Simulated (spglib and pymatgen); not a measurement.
Space group R-3m, hexagonal axes (No. 166); a = 5.7614 Å, b = 5.7614 Å, c = 13.9421 Å, α = 90.00°, β = 90.00°, γ = 120.00°

```tsv
atom	site	symmetry	x	y	z
Rh	9d	.2/m	0.5000	0.5000	0.5000
Pb	3b	-3m	0.0000	0.0000	0.5000
Pb	3a	-3m	0.0000	0.0000	0.0000
S	6c	3m	0.0000	0.0000	0.2823
```

In the conventional cell, repeated periodically, the Pb atom at (0.0000, 0.0000, 0.5000) of the first cell is removed; no atom relaxes.

**Question.** Give the symmetry of the changed crystal and its independent sites.

**Answer.** Trigonal, point group -3m (order 12, from 12), Pearson symbol hP20. Geometry alone; nothing is said of energy. Sites in one of the equivalent settings:

Space group P-3m1 (No. 164); a = b = 5.7614 Å, c = 13.9421 Å, α = β = 90.00°, γ = 120.00°

```json
[
 {"atom": "Rh", "site": "6i", "symmetry": ".m.", "x": "0.3333", "y": "0.1667", "z": "0.1667"},
 {"atom": "Pb", "site": "2d", "symmetry": "3m.", "x": "0.3333", "y": "0.6667", "z": "0.1667"},
 {"atom": "Pb", "site": "1a", "symmetry": "-3m.", "x": "0.0000", "y": "0.0000", "z": "0.0000"},
 {"atom": "S", "site": "2d", "symmetry": "3m.", "x": "0.3333", "y": "0.6667", "z": "0.3844"},
 {"atom": "S", "site": "2d", "symmetry": "3m.", "x": "0.6667", "y": "0.3333", "z": "0.0510"},
 {"atom": "Rh", "site": "3f", "symmetry": ".2/m.", "x": "0.5000", "y": "0.5000", "z": "0.5000"},
 {"atom": "Pb", "site": "2d", "symmetry": "3m.", "x": "0.6667", "y": "0.3333", "z": "0.3333"},
 {"atom": "S", "site": "2c", "symmetry": "3m.", "x": "0.0000", "y": "0.0000", "z": "0.2823"}
]
```

Coordinates from mp-15652 of the Materials Project (computed, not measured). By spglib and pymatgen, symprec 0.01 Å.
